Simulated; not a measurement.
# La2Te2S (built on the sites of a database entry of La2SeO2): phonons and vibrational spectra, part 2 of 2

Task: relax La2Te2S (built on the sites of a database entry of La2SeO2), then find its harmonic phonons.

DFT PBEsol, scalar-relativistic, plane waves, PAW.

So far. Step 5 (A first phonon run): The highest optical mode at Γ without the field comes at 149.7 cm⁻¹, but the log warns of the mesh: “the force constants stand on the 6×6×4 k-mesh, whose period is 10.35 times the interband length at k = (0.0000, 0.0000, 0.0000), direct gap 0.887 eV, under 14: take them and everything formed from them as unconverged”. The relaxed cell has a = 5.143, c = 6.844 Å (conventional setting).

The structure was built from a prototype and need not be the compound's stable phase.

In doubt: the program warns that the response may not be converged on this k-mesh (step 7), which bears on the force constants and all frequencies.

## 7. Zone-centre response

The zone centre comes first: it holds the modes that light can see, as far as symmetry allows. The response to a homogeneous field gives the Born charges and the dielectric tensor.

Input file input.yaml:

```yaml
crystal:
  lattice:
    - [5.1434668629, -3.4711e-06, 0.0]
    - [-2.5717304254, 4.4543747024, 0.0]
    - [0.0, 0.0, 6.8443165702]
  atoms:
    - { symbol: La, position: [0.3333333333, 0.6666666667, 0.1941089255] }
    - { symbol: La, position: [0.6666666667, 0.3333333333, 0.8058910745] }
    - { symbol: S, position: [0.0, 0.0, 0.0] }
    - { symbol: Te, position: [0.3333333333, 0.6666666667, 0.6747795083] }
    - { symbol: Te, position: [0.6666666667, 0.3333333333, 0.3252204917] }
kpoints:
  mp_grid: { grid: [9, 9, 6] }
hamiltonian:
  xc: pbesol
scf:
  occupations: { method: fixed }
output:
  eigenvalues: true
phonons:
  method: dfpt
  dielectric: true
  rigid_motions: translations
```

Started as:

```bash
> dft run input.yaml --threads 4 --pin off --max-ram 14336MiB --backend cpu --events-out ev --progress --plain --runs-dir out
```

Numbers of over 12 decimals in the logs are rounded to 6 here.

What it wrote:

```text
[...]
Crystal: 5 atoms, lattice volume = 156.810 Å³
Basis set: ecut = 420 eV, 3113 PW (Γ), exchange–correlation on 72×72×96 points (8 copies of the dense FFT grid, shifted against one another)
Bands: 36, of which v1, the nominal top of the filled ones, is band 30 counted from 1 (29 counted from 0)
Symmetry: 12 space group operations
k-points: 140 of 486 (irreducible under 2 space group operations, time reversal used)
[...]
SCF iter   1: F=—  HF=-27018.087488 eV  |F-HF|=—  |Δ(HF+E_count)|=         —  Δρ=3.34e-3  dr2=1.64e-2  ethr=1.77e-3  ⟨swp⟩=6.4  Hψ=17475  notcnv=0  defer=539
[...]
SCF iter  10: F=-27018.091471 eV  HF=-27018.091471 eV  |F-HF|=2.55e-11  |Δ(HF+E_count)|=  2.36e-10  Δρ=1.19e-7  dr2=3.89e-11  ethr=1.00e-12  ⟨swp⟩=25.1  Hψ=40164  notcnv=0
SCF 1 converged in 10 iterations: F = -27018.091471 eV  dr2 = 3.89e-11
[...]
NSCF: frozen V_eff on 4 k-points
[...]
Bands: 31, of which v1, the nominal top of the filled ones, is band 30 counted from 1 (29 counted from 0)
k-points: 165 of 600 (irreducible under 4 space group operations)
[...]
Eigensolver: Dense (165 Hₖ)
SCF iter   1: F=—  HF=-27018.051577 eV  |F-HF|=—  |Δ(HF+E_count)|=         —  Δρ=1.02e-4  dr2=6.27e-6  ethr=1.00e-1
[...]
SCF iter   3: F=-27018.051583 eV  HF=-27018.051583 eV  |F-HF|=1.37e-8  |Δ(HF+E_count)|=   1.84e-6  Δρ=5.66e-6  dr2=8.31e-8  ethr=3.67e-9
SCF 1 converged in 3 iterations: F = -27018.051583 eV  dr2 = 8.31e-8
[...]
SCF converged after 10 iterations
Free energy (F): -27018.091471 eV
[...]
Internal energy: -27018.091471 eV  (E = F + TS)
E sigma→0 (E₀):  -27018.091471 eV
Fermi energy:    9.058171 eV
[...]
--- Band table (eV; the first three rows and the last of 140) ---
  k-point 0: bands = [... 26 lower, 7.0013, 8.6636, 8.6636, 8.9148, 9.8025, 9.8025, 11.0806, 11.4283, ... 2 higher]
  k-point 1: bands = [... 26 lower, 7.2435, 8.5144, 8.5144, 8.6097, 9.9850, 9.9850, 11.1279, 11.3868, ... 2 higher]
  k-point 2: bands = [... 26 lower, 7.4006, 8.0840, 8.2693, 8.2693, 10.2795, 10.2795, 11.2581, 11.3249, ... 2 higher]
  k-point 139: bands = [... 26 lower, 7.7204, 7.9624, 8.3387, 8.6981, 10.5219, 10.9818, 11.2582, 11.2584, ... 2 higher]
[...]
ASR residual: 1.144e-4 → 0.000e0 eV/Å²; symmetrization residual: 1.329e-4 eV/Å²
  ASR residual per site (eV/Å²): 3.81e-6 3.81e-6 5.23e-5 1.14e-4 1.14e-4
[...]
ε∞ (high-frequency dielectric tensor):
       11.529818    -0.000000     0.000000
       -0.000000    11.529818    -0.000000
        0.000000    -0.000000    11.110565
  ε⁰ (static dielectric tensor: ions relaxed, cell fixed):
       89.311350     0.000000     0.000000
        0.000000    89.311350    -0.000000
        0.000000    -0.000000    34.830764
  ε⁰ − ε∞ (ionic part):
       77.781532     0.000000     0.000000
        0.000000    77.781532    -0.000000
        0.000000    -0.000000    23.720198
[...]
Born effective charges Z* (e; rows j = field, columns β = displacement):
    site 0:
         4.87069   -0.00000    0.00000
        -0.00000    4.87069   -0.00000
         0.00000   -0.00000    4.43297
    site 1:
         4.87069   -0.00000    0.00000
        -0.00000    4.87069   -0.00000
         0.00000   -0.00000    4.43297
    site 2:
        -4.28348    0.00000   -0.00000
         0.00000   -4.28348    0.00000
        -0.00000    0.00000   -2.16505
    site 3:
        -2.72895    0.00000   -0.00000
         0.00000   -2.72895    0.00000
        -0.00000    0.00000   -3.35044
    site 4:
        -2.72895    0.00000   -0.00000
         0.00000   -2.72895    0.00000
        -0.00000    0.00000   -3.35044
  Z* charge neutrality: 8.900e-3 e pre-enforcement
  solved inside a basis spanned on kpoints, on 10×10×6 k-points, its susceptibility summed on 14×14×10: ε∞ is read to err by 4.0e-2, Z* by 3.9e-2 e (field_mesh: kpoints solves on kpoints); Z* is corrected for what the basis lacks
  optical modes at Γ without the LO–TO term, one row a degenerate level:
      ω (cm⁻¹)  modes    IR ((D/Å)²/amu)
         50.78      2             0.0000
         63.95      2            46.6002
         84.43      1            11.6507
         96.42      1             0.0000
        103.63      1             0.0000
        143.01      2             0.0000
        145.20      1             2.3094
        149.69      2             0.9539
  optical modes at Γ + LO–TO along q̂ = [1.0000, 0.0000, 0.0000]:
      ω (cm⁻¹)  modes    IR ((D/Å)²/amu)
         50.78      2             0.0000
         63.95      1            23.3001
         84.43      1            11.6507
         96.42      1             0.0000
        103.63      1             0.0000
        143.01      2             0.0000
        145.20      1             2.3094
        146.43      1             1.2155
[...]
optical modes at Γ + LO–TO along q̂ = [0.0000, 1.0000, 0.0000]:
      ω (cm⁻¹)  modes    IR ((D/Å)²/amu)
[...]
145.20      1             2.3094
        146.43      1             1.2155
        149.69      1             0.4770
        181.94      1            22.5616
  optical modes at Γ + LO–TO along q̂ = [0.0000, 0.0000, 1.0000]:
      ω (cm⁻¹)  modes    IR ((D/Å)²/amu)
         50.78      2             0.0000
         63.95      2            46.6002
         96.42      1             0.0000
        103.63      1             0.0000
        127.19      1             2.8009
        143.01      2             0.0000
        149.69      2             0.9539
        170.66      1            11.1592
```

The job ended after 5.7 min (4 threads of Arm Neoverse V2, shared host; peak memory 3.9 GiB; 22 min of CPU time).

In the SCF lines HF is the Harris–Foulkes energy and dr2 the Hartree energy of the density residual, in eV; the loop may stop once dr2 is under the threshold and the program's other checks hold. Hψ counts applications of the Hamiltonian.

Numbers from this step:

```
sum-rule residual before enforcement           : 1.14e-4 eV/Å²
miss of the charge sum rule                    : 0.008900 e
estimated error of the dielectric tensor       : 0.03955
estimated error of the Born charges            : 0.03916 e
lowest optical zone-centre mode                : 50.78 cm⁻¹
largest Born charge (third of the trace)       : 4.725 e
mean static dielectric constant                : 71.15
top of the zone-centre spectrum with the field : 181.9 cm⁻¹
```

Without the LO-TO term. Patterns of degenerate modes are one choice out of their space. The modes at Γ (shares of kinetic energy by element, %):

```csv
mode,frequency (cm⁻¹),symmetry,La %,S %,Te %
1,0.0,acoustic,49,6,45
2,0.0,acoustic,49,6,45
3,0.0,acoustic,49,6,45
4,50.8,Eg,60,0,40
5,50.8,Eg,60,0,40
6,64.0,Eu,26,68,6
7,64.0,Eu,26,68,6
8,84.4,A2u,50,1,49
9,96.4,A1g,98,0,2
10,103.6,A1g,2,0,98
11,143.0,Eg,40,0,60
12,143.0,Eg,40,0,60
13,145.2,A2u,1,93,6
14,149.7,Eu,25,26,49
15,149.7,Eu,25,26,49
```

Displacements in mode 5 (50.8 cm⁻¹), the largest set to 1:
```
La1  1.00 -0.52  0.00
La2 -1.00  0.52  0.00
S3   0.00  0.00  0.00
Te4 -0.85  0.45  0.00
Te5  0.85 -0.45  0.00
```

Displacements in mode 14 (149.7 cm⁻¹), the largest set to 1:
```
La1  0.00  0.33  0.00
La2  0.00  0.33  0.00
S3   0.00  1.00  0.00
Te4  0.00 -0.49  0.00
Te5  0.00 -0.49  0.00
```

Optical modes at the zone centre, without and with the macroscopic field of the longitudinal modes; each column is sorted by frequency, so a row need not hold one and the same mode. Modes with and without the field, by row:

```csv
rank among optical modes,no field (cm⁻¹),"q along (1, 0, 0) (cm⁻¹)","q along (0, 0, 1) (cm⁻¹)"
1,50.8,50.8,50.8
2,50.8,50.8,50.8
3,64,64,64
4,64,84.4,64
5,84.4,96.4,96.4
6,96.4,103.6,103.6
7,103.6,143,127.2
8,143,143,143
9,143,145.2,143
10,145.2,146.4,149.7
11,149.7,149.7,149.7
12,149.7,181.9,170.7
```

Born charge (rows field, columns displacement) (e), principal values of the symmetric part by kind of site:

```csv
atom,atoms with these values,low,middle,high,mean
La1,2,4.43,4.87,4.87,4.72
S3,1,-4.28,-4.28,-2.17,-3.58
Te4,2,-3.35,-2.73,-2.73,-2.94
```

In full for Te4:

```
-2.73  0.00  0.00
 0.00 -2.73  0.00
 0.00  0.00 -3.35
```

High-frequency dielectric tensor:

```
11.53  0.00  0.00
 0.00 11.53  0.00
 0.00  0.00 11.11
```

Static dielectric tensor (ions relaxed, fixed cell):

```
89.31  0.00  0.00
 0.00 89.31  0.00
 0.00  0.00 34.83
```

Transverse modes. Lines of the infrared spectrum (strongest = 100):

```csv
position (cm⁻¹),label,relative intensity
51,Eg,0.0
64,Eu,100
84,A2u,25
96,A1g,0.0
104,A1g,0.0
143,Eg,0.0
145,A2u,5.0
150,Eu,2.0
```

Before it was imposed, the acoustic sum rule was missed by 1.1e-4 eV/Å² and the charge sum rule by 0.0089 e. Small misses are needed for a sound result but don't prove that mesh and cutoff are converged. Against the first mesh the highest mode moved by +0.0 cm⁻¹. The lowest optical mode is real, 50.8 cm⁻¹.

The log warns of the k mesh: “the force constants stand on the 9×9×6 k-mesh, whose period is 12.52 times the interband length at k = (0.0000, 0.0000, 0.0000), direct gap 0.888 eV, under 14: take them and everything formed from them as unconverged”.

## 8. Phonons on a q mesh

The mesh has a single point along some directions, so zone-edge points there are not solved. Linear response on a 2×2×1 q mesh gives force constants as far as a supercell of that size would, and the tensors from the zone-centre run are typed in so that the long-range dipole term is interpolated apart.

input.yaml, the sections that differ from step 7:

```yaml
kpoints:
  mp_grid: { grid: [10, 10, 6] }
phonons:
  method: dfpt
  qmesh: [2, 2, 1]
  temperatures: { t_max: 1000, t_step: 50 }
  qpath:
    path:
      - [[0.0, 0.0, 0.0], [0.5, 0.0, 0.0], [0.33333333, 0.33333333, 0.0], [0.0, 0.0, 0.0], [0.0, 0.0, 0.5], [0.5, 0.0, 0.5], [0.33333333, 0.33333333, 0.5], [0.0, 0.0, 0.5]]
      - [[0.5, 0.0, 0.5], [0.5, 0.0, 0.0]]
      - [[0.33333333, 0.33333333, 0.5], [0.33333333, 0.33333333, 0.0]]
    npoints: 10
  non_analytic_term:
    high_frequency_dielectric_tensor: [[11.5298, 0.0, 0.0], [0.0, 11.5298, 0.0], [0.0, 0.0, 11.1106]]
    born_effective_charges:
      - { species: La, tensor: [[4.8707, 0.0, 0.0], [0.0, 4.8707, 0.0], [0.0, 0.0, 4.433]] }
      - { species: La, tensor: [[4.8707, 0.0, 0.0], [0.0, 4.8707, 0.0], [0.0, 0.0, 4.433]] }
      - { species: S, tensor: [[-4.2835, 0.0, 0.0], [0.0, -4.2835, 0.0], [0.0, 0.0, -2.165]] }
      - { species: Te, tensor: [[-2.7289, 0.0, 0.0], [0.0, -2.7289, 0.0], [0.0, 0.0, -3.3504]] }
      - { species: Te, tensor: [[-2.7289, 0.0, 0.0], [0.0, -2.7289, 0.0], [0.0, 0.0, -3.3504]] }
    source: "zone-centre run at this cell"
# crystal, hamiltonian, scf, output: as in step 7
```

What it wrote:

```text
Warning: phonons: the dynamical matrix that this run interpolates holds no multipole term above the dipole-dipole one, and a site of this crystal is no centre of inversion, so its interpolated transverse optical and acoustic branches and sound speeds can stay off near Gamma, and the density of states and the thermodynamics with them. What a run solves at a wave vector of phonons.qpoints, Gamma apart, where the deck admits one, is free of this, and under fd what a larger phonons.supercell samples
[...]
Crystal: 5 atoms, lattice volume = 156.810 Å³
Basis set: ecut = 420 eV, 3113 PW (Γ), exchange–correlation on 72×72×96 points (8 copies of the dense FFT grid, shifted against one another)
Bands: 36, of which v1, the nominal top of the filled ones, is band 30 counted from 1 (29 counted from 0)
Symmetry: 12 space group operations
k-points: 72 of 600
[...]
SCF iter   1: F=—  HF=-27018.087371 eV  |F-HF|=—  |Δ(HF+E_count)|=         —  Δρ=3.34e-3  dr2=1.64e-2  ethr=1.77e-3  ⟨swp⟩=6.3  Hψ=9036  notcnv=0  defer=278
[...]
SCF iter  11: F=-27018.091474 eV  HF=-27018.091474 eV  |F-HF|=3.64e-12  |Δ(HF+E_count)|=  7.28e-12  Δρ=4.32e-8  dr2=5.40e-12  ethr=1.00e-12  ⟨swp⟩=24.2  Hψ=19364  notcnv=0
SCF 1 converged in 11 iterations: F = -27018.091474 eV  dr2 = 5.40e-12
[...]
DFPT response loops at q = (0, 0, 0) (fractional): preconditioner auto → Resta (q_TF=auto, 2.325 Å⁻¹)  ε∞=9.4 (no band partly filled); β = 1.00, the filter's whole step (`scf.mixing.beta` (0.50) is not read by the response loops at its default; to damp them type it under 1.00, their step now; it binds the ground state too); Broyden in place of MSR1
[...]
SCF converged after 11 iterations
Free energy (F): -27018.091474 eV
[...]
Internal energy: -27018.091474 eV  (E = F + TS)
E sigma→0 (E₀):  -27018.091474 eV
Fermi energy:    9.130518 eV
[...]
--- Band table (eV; the first three rows and the last of 72) ---
  k-point 0: bands = [... 26 lower, 7.0013, 8.6636, 8.6636, 8.9148, 9.8025, 9.8025, 11.0806, 11.4283, ... 2 higher]
  k-point 1: bands = [... 26 lower, 7.2435, 8.5144, 8.5144, 8.6097, 9.9850, 9.9850, 11.1279, 11.3868, ... 2 higher]
  k-point 2: bands = [... 26 lower, 7.4006, 8.0840, 8.2693, 8.2693, 10.2795, 10.2795, 11.2581, 11.3249, ... 2 higher]
  k-point 71: bands = [... 26 lower, 7.7237, 8.0645, 8.2493, 8.5466, 10.4719, 11.0841, 11.2599, 11.3005, ... 2 higher]
--- Phonons (Γ-DFPT): 6 representative perturbations + reference (Σ response iterations 20) ---
  ASR residual: 6.288e-5 → 0.000e0 eV/Å²; symmetrization residual: 2.087e-6 eV/Å²
  ASR residual per site (eV/Å²): 6.29e-5 6.29e-5 4.57e-5 2.61e-5 2.61e-5
[...]
--- Phonons (arbitrary-q DFPT): 2 irreducible q on the 2×2×1 mesh ---
  q = [0.0000, 0.0000, 0.0000] (star 1, of the zone-centre solve; hermiticity 6.07e-7, symmetrization 1.81e-7): 0.00 0.00 0.00 50.78 50.78 63.97 63.97 84.44 96.42 103.63 143.01 143.01 145.20 149.69 149.69
  q = [0.0000, -0.5000, 0.0000] (star 3, 9 solved perturbations in 2340 linear systems a pass and spin channel, the states on 304 of 600 k-point pairs; hermiticity 4.78e-6, symmetrization 1.24e-6): -50.36 -36.67 -30.02 43.28 50.50 72.39 79.45 112.10 123.09 128.88 133.28 134.50 144.19 144.74 169.52
  sum rule: each row above includes the acoustic sum rule's correction from the zone centre's row sums; it moved no ω² by more than (0.62 cm⁻¹)²
  mesh force constants: q→R imaginary residual 1.50e-17; ASR residual 6.288e-5 → 0.000e0 eV/Å²; symmetrization residual 3.553e-15 eV/Å²
  interpolated dispersion: 94 rows × 15 modes
  density of states and harmonic sums: on the 14×14×9 q-mesh, interpolated from the force constants of a 2×2×1 supercell (with the dipole–dipole term of supplied tensors)
  largest difference from the sums on the solved wave vectors: F 2.10e-3 eV, S 7.67e-6 and C_V 1.23e-5 eV/K
  zero-point energy: 0.083504 eV/cell   skipped modes (ω ≤ 0): 530, of them read as no rigid motion or as one in doubt: 527 (2.935e0 modes/cell left out, lowest -64.77 cm⁻¹)   left out of the sums: 1.96e-1 of the cell's modes: C_V's classical limit lies that fraction below 3 k_B per atom; for a crystal, a wire or a layer, F and S can be off by more, and a phonons.interpolated_qmesh denser along its periods is the remedy for the sampling
```

Wall time 9.3 min (4 threads); peak memory 4.6 GiB.

This step gave:

```
gap on the k-mesh                                             : 0.6720 eV
sum-rule residual before enforcement                          : 6.29e-5 eV/Å²
lowest mode on the q mesh (acoustic modes at Γ apart)         : -50.36 cm⁻¹
highest frequency at a solved wavevector (no LO-TO term at Γ) : 169.5 cm⁻¹
```

Frequencies (cm⁻¹) solved at each irreducible wavevector; negative means imaginary. Frequencies by wavevector, by row:

```csv
q in reciprocal lattice units,star,mode 1,mode 2,mode 3,mode 4,mode 13,mode 14,mode 15
0 0 0,1,0,0,0,50.8,145.2,149.7,149.7
0 -0.5 0,3,-50.4,-36.7,-30,43.3,144.2,144.7,169.5
```

Symmetry leaves 2 wavevectors to solve. The lowest mode among them, the acoustic zeros apart, lies at q = (0, -0.5, 0) and is imaginary, 50.4i cm⁻¹, so the energy falls along it.

## 9. Isotope substitution, element S, natural mass 32.06 amu

An isotope changes the mass and not the force constants, so no new electronic calculation is needed; the shifts show which modes move this element.

The same force constants with the mass of S changed from 32.060 to 33.968 u (phonopy, no LO-TO term). Both lists are sorted by frequency; levels can cross, so a row need not hold one and the same mode. Modes under 3 cm⁻¹ are left out. Isotope shifts, by row:

```csv
q,rank,natural mass (cm⁻¹),changed mass (cm⁻¹)
0 0 0,4,50.78,50.78
0 0 0,5,50.78,50.78
0 0 0,6,63.97,62.71
0 0 0,7,63.97,62.71
0 0 0,8,84.44,84.41
0 0 0,9,96.42,96.42
0 0 0,10,103.6,103.6
0 0 0,11,143,141.4
0 0 0,12,143,143
0 0 0,13,145.2,143
0 0 0,14,149.7,148.6
0 0 0,15,149.7,148.6
0 -0.5 0,1,-50.36,-49.97
0 -0.5 0,2,-36.67,-36.42
0 -0.5 0,3,-30.02,-30.02
0 -0.5 0,4,43.28,43
0 -0.5 0,5,50.5,50.5
0 -0.5 0,6,72.39,72.39
0 -0.5 0,7,79.45,79.31
0 -0.5 0,8,112.1,109.7
0 -0.5 0,9,123.1,122.5
0 -0.5 0,10,128.9,128.9
0 -0.5 0,11,133.3,133.3
0 -0.5 0,12,134.5,134.5
0 -0.5 0,13,144.2,141
0 -0.5 0,14,144.7,144.6
0 -0.5 0,15,169.5,167.1
```

A mode of this element alone would shift by -2.85 %. The highest zone-centre frequency without the field goes from 149.7 to 148.6 cm⁻¹ (-0.7 %). The product of the frequency ratios over all optical modes at Γ is 0.922; the product rule, (m/m′)^(3k/2) (M′/M)^(3/2) with k = 1 such atoms and M the mass of the cell, gives 0.922.

## 10. Isotope substitution, element Te, natural mass 127.6 amu

The same for Te, from 127.60 to 129.91 u.

A mode of this element alone would shift by -0.89 %. The highest zone-centre frequency without the field goes from 149.7 to 149.0 cm⁻¹ (-0.4 %). The product of the frequency ratios over all optical modes at Γ is 0.959; the product rule, (m/m′)^(3k/2) (M′/M)^(3/2) with k = 2 such atoms and M the mass of the cell, gives 0.959.

## 11. Summary of results

```json
{
 "space group after relaxation (within 0.01 Å)": "P-3m1",
 "volume per atom": "31.4 Å³",
 "gap on the k-mesh": "0.744 eV",
 "highest optical mode at the zone centre (no LO-TO term)": "150 cm⁻¹",
 "top of the zone-centre spectrum with the field": "182 cm⁻¹",
 "lowest optical zone-centre mode": "50.8 cm⁻¹",
 "mean high-frequency dielectric constant": "11.4",
 "mean static dielectric constant": "71.2",
 "largest Born charge (third of the trace)": "4.72 e",
 "lowest mode on the q mesh (acoustic modes at Γ apart)": "-50.4 cm⁻¹",
 "imaginary modes on the 2×2×1 q mesh": "yes"
}
```

Modes are clearly imaginary (beyond 10i cm⁻¹) at 1 of the 2 irreducible wavevectors, most at q = (0, -0.5, 0) (50.4i cm⁻¹), so this structure is not a minimum of the energy. Without the field, the optical modes at Γ span 51 to 150 cm⁻¹. The highest mode in this list at Γ, 149.7 cm⁻¹, has its largest share on Te (49 % of the kinetic energy). With the macroscopic field of the longitudinal modes the top of the zone-centre spectrum lies at 182 cm⁻¹, against 150 cm⁻¹ without it. Lattice motion raises the mean dielectric constant from 11.39 to 71.15. The strongest infrared line is at 64 cm⁻¹. With the field response the log warns that the k mesh is coarse for the force constants too, so the frequencies may not be converged. The q mesh is too sparse to interpolate, so only the solved wavevectors are given. The program warns that the interpolation holds no quadrupole term, so branches close to Γ can be off in this crystal. Spin-orbit coupling is left out, which can matter for the heavy elements here. The starting cell was built on a prototype and not taken from a measurement, so the phase need not exist. These are harmonic frequencies at zero temperature: anharmonic shifts, linewidths and thermal expansion are left out.

[Logs are printed without paths, hosts, clocks, repeated set-up lines and the standing remarks that a program may print on its own settings, such as how far it seeks lower states.]

[Hosts, paths, dates, database ids (printed as entryN), source tags and the programs' standing remarks are cut or masked in the printed files.]
